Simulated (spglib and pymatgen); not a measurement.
Given:

```cif
data_Al2Dy6Ni2S14
_chemical_formula_sum 'Dy6 Al2 Ni2 S14'
_space_group_name_H-M_alt 'P 1'
_space_group_IT_number 1
_cell_length_a 9.55393
_cell_length_b 9.55393
_cell_length_c 6.19706
_cell_angle_alpha 90.000
_cell_angle_beta 90.000
_cell_angle_gamma 120.000
loop_
_space_group_symop_operation_xyz
  'x, y, z'
loop_
_atom_site_label
_atom_site_type_symbol
_atom_site_fract_x
_atom_site_fract_y
_atom_site_fract_z
_atom_site_occupancy
Dy1 Dy 0.15437 0.37595 0.22804 1
Dy2 Dy 0.77842 0.15437 0.72804 1
Dy3 Dy 0.62405 0.77842 0.22804 1
Dy4 Dy 0.84563 0.62405 0.72804 1
Dy5 Dy 0.22158 0.84563 0.22804 1
Dy6 Dy 0.37595 0.22158 0.72804 1
Al1 Al 0.33333 0.66667 0.65440 1
Al2 Al 0.66667 0.33333 0.15440 1
Ni1 Ni 0.00000 0.00000 0.05874 1
Ni2 Ni 0.00000 0.00000 0.55874 1
S1 S 0.09923 0.23060 0.82377 1
S2 S 0.86863 0.09923 0.32377 1
S3 S 0.76940 0.86863 0.82377 1
S4 S 0.90077 0.76940 0.32377 1
S5 S 0.13137 0.90077 0.82377 1
S6 S 0.23060 0.13137 0.32377 1
S7 S 0.43169 0.52069 0.49940 1
S8 S 0.91100 0.43169 0.99940 1
S9 S 0.47931 0.91100 0.49940 1
S10 S 0.56831 0.47931 0.99940 1
S11 S 0.08900 0.56831 0.49940 1
S12 S 0.52069 0.08900 0.99940 1
S13 S 0.33333 0.66667 0.01621 1
S14 S 0.66667 0.33333 0.51621 1
```

Q: Reduce this cell to its standard setting and name the space group.

A: Hexagonal, point group 6, Pearson symbol hP24; the primitive cell holds 24 atoms. Sites, in one of the equivalent choices of origin:

Space group P6₃ (No. 173); a = b = 9.554 Å, c = 6.197 Å, α = β = 90.00°, γ = 120.00°

```tsv
atom	site	symmetry	x	y	z
Dy	6c	1	0.1544	0.3759	0.2280
Al	2b	3..	0.6667	0.3333	0.1544
Ni	2a	3..	0.0000	0.0000	0.0587
S	6c	1	0.2306	0.1314	0.3238
S	6c	1	0.0890	0.5683	0.4994
S	2b	3..	0.3333	0.6667	0.0162
```

Structure: Materials Project mp-1192418, relaxed with DFT. By spglib and pymatgen, symprec 0.01 Å.
